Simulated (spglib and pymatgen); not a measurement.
# Cs(Nb$_{3}$S$_{4}$)$_{2}$ in P-3

```cif
data_CsNb6S8
_chemical_formula_sum 'Cs1 Nb6 S8'
_space_group_name_H-M_alt 'P-3'
_space_group_IT_number 147
_space_group_name_Hall '-P 3'
_cell_length_a 9.85130
_cell_length_b 9.85130
_cell_length_c 3.41235
_cell_angle_alpha 90.000
_cell_angle_beta 90.000
_cell_angle_gamma 120.000
loop_
_atom_site_label
_atom_site_type_symbol
_atom_site_symmetry_multiplicity
_atom_site_Wyckoff_symbol
_atom_site_fract_x
_atom_site_fract_y
_atom_site_fract_z
_atom_site_occupancy
Cs1 Cs 1 a 0.00000 0.00000 0.00000 1
Nb1 Nb 6 g 0.62261 0.10872 0.24876 1
S1 S 2 d 0.33333 0.66667 0.25073 1
S2 S 6 g 0.35120 0.05994 0.25363 1
```

Question: Describe the stacking of atomic layers parallel to (001) and the surface mesh of an ideal cut.

Answer: Surface mesh 9.851 Å × 9.851 Å, angle 120.0°, area 84.05 Å². The stacking repeats (up to a lateral shift) every 3.412 Å. Layers (atoms within 0.1 Å grouped), per mesh:

```csv
layer,height (Å),atoms,gap to next (Å)
1,0.01,S4 Nb3,0.86
2,0.87,Cs,0.86
3,1.72,Nb3 S4,1.70
```

Structure: Materials Project mp-1229220, relaxed with DFT. By spglib and pymatgen, symprec 0.01 Å.
